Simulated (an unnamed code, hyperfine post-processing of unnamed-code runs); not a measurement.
# LiMnF3: working out a paramagnetic 7Li shift

A spin-polarised calculation (DFT, r2SCAN, plane-wave PAW, default files (PAW set soft_2), collinear spin, scalar-relativistic; the unnamed code) with all Mn moments parallel (S = 2.5 each) puts a spin density ρ↑ − ρ↓ of 0.008476 e/Å³, counted along the moments, at one Li nucleus (8 Mn through links of 108° (4) and 127° (4)). Take g = 2, spin-only moments and Θ = 0 K (a pure Curie law); γ/2π of 7Li is 16.5483 MHz/T.

**Task.** Find the contact field, the hyperfine constant and the contact shift at 298 K and 290 K, supposing that the crystal is a paramagnet with these local moments at both.

1. A spin density ρ_s carries a moment density μB ρ_s, and the contact field is B_c = (2μ₀/3) μB ρ_s. For 1 e/Å³ that is 7.769 T, so B_c = 0.06585 T.

2. With H = A S·I summed over the ions, A = γB_c/(2πS) = 16.5483 × 0.06585 / 2.5 = 0.436 MHz.

3. In a field B0 the paramagnet reaches only a fraction of saturation, M/M_sat = g μB (S + 1) B0 / [3 k_B (T − Θ)]. At 298 K this is 5.2595e-03 per tesla, or 2.47 % at 4.7 T.

4. The shift is that fraction of B_c over B0, so B0 drops out: δ = 0.06585 × 5.2595e-03 × 10⁶ = 346 ppm at 298 K.

5. At 290 K it scales by (298 − Θ)/(290 − Θ) = 1.028, to 356 ppm.

6. The sign says that the spin at the nucleus is parallel to the Mn moments, as where half-filled orbitals delocalise onto the site. Over this level and the 2 others of the session's ladder with the same moment and an open gap (any hybrids aside), the field runs from 0.0577 to 0.0659 T. Orbital and pseudocontact parts are not included.

Measured cost of this study's runs, whether or not they are used above (unnamed code, LiMnF3, 10 atoms), all on 4 threads of Arm Neoverse N1, shared host:

| run | level | charge | k-mesh | cutoff | runs | wall time |
| --- | --- | --- | --- | --- | --- | --- |
| relaxation of atoms and fields at the nuclei | r2SCAN, spin-polarised | 0 | 3×6×4 | 500 eV | 1 | 77 s |
| SCF and fields at the nuclei | r2SCAN, spin-polarised | 0 | 3×7×5 | 500 eV | 2 | 42 to 45 s each |
| SCF and fields at the nuclei | r2SCAN+U, spin-polarised | 0 | 3×7×5 | 500 eV | 1 | 40 s |
| SCF and fields at the nuclei | PBEsol+U, spin-polarised | 0 | 3×7×5 | 420 eV | 1 | 15 s |
| SCF and fields at the nuclei (altered settings) | LDA, spin-polarised | +1 | 3×7×5 | 420 eV | 1 | 15 s |

[Hosts, paths, dates, database ids (printed as entryN), source tags and the programs' standing remarks are cut or masked in the printed files.]
